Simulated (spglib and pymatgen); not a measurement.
## KSe3 in C2

Space group C2 (No. 5); a = 11.718 Å, b = 5.472 Å, c = 8.354 Å, α = 90.00°, β = 111.49°, γ = 90.00°

```tsv
atom	site	symmetry	x	y	z
K	4c	1	0.1026	0.0697	0.7521
Se	4c	1	0.3638	0.0655	0.4786
Se	4c	1	0.1619	0.0244	0.1912
Se	4c	1	0.0998	0.6095	0.2035
```

### Question
Do the factor-group analysis of the Γ-point phonons.

### Answer
Point group 2, 8 atoms in the primitive cell, 24 modes. Γ = 12A + 12B. Acoustic: A + 2B. IR active: 11A + 10B. Raman active: 11A + 10B. Silent: none. (Labels as in phonopy's character tables, standard setting.)

### Question
State what symmetry allows for the dielectric, piezoelectric and elastic tensors.

### Answer
```
Quantity                                                                                                     Value
------------------------  ----------------------------------------------------------------------------------------
Point group                                                                                                      2
Centre of inversion                                                                                             no
Chiral (Sohncke) group                                                                                         yes
Spontaneous polarisation                                                                     allowed, components y
Dielectric tensor                                                       4 independent; non-zero ε11, ε22, ε33, ε13
Piezoelectric tensor                                8 independent; non-zero d14, d16, d21, d22, d23, d25, d34, d36
Elastic tensor            13 independent; non-zero C11, C12, C13, C15, C22, C23, C25, C33, C35, C44, C46, C55, C66
```

(Cartesian frame: b along y, a along x; Voigt indices.)

Coordinates from mp-1080121 of the Materials Project (computed, not measured). (spglib and pymatgen; tolerance 0.01 Å.)
